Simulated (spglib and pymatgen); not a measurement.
Space group C2/c (No. 15); a = 6.3076 Å, b = 13.6153 Å, c = 7.4830 Å, α = 90.00°, β = 113.69°, γ = 90.00°

| atom | site | symmetry | x | y | z |
|---|---|---|---|---|---|
| Tb | 4e | 2 | 0.0000 | 0.6304 | 0.2500 |
| Si | 8f | 1 | 0.2699 | 0.4538 | 0.1756 |
| Si | 4d | -1 | 0.2500 | 0.2500 | 0.5000 |
| Ni | 8f | 1 | 0.4686 | 0.3310 | 0.0781 |
| Ni | 8f | 1 | 0.1424 | 0.2905 | 0.1721 |
| Ni | 8f | 1 | 0.1354 | 0.4249 | 0.4312 |
| Ni | 4e | 2 | 0.0000 | 0.1227 | 0.2500 |
| Ni | 4a | -1 | 0.0000 | 0.0000 | 0.0000 |

Problem. Decompose the zone-centre vibrations into irreducible representations and say which are IR or Raman active.

Solution. Point group 2/m, 24 atoms in the primitive cell, 72 modes. Γ = 14Ag + 16Bg + 20Au + 22Bu. Acoustic: Au + 2Bu. IR active: 19Au + 20Bu. Raman active: 14Ag + 16Bg. Silent: none. (Labels as in phonopy's character tables, standard setting.)

Coordinates from mp-1190542 of the Materials Project (computed, not measured). By spglib and pymatgen, symprec 0.01 Å.
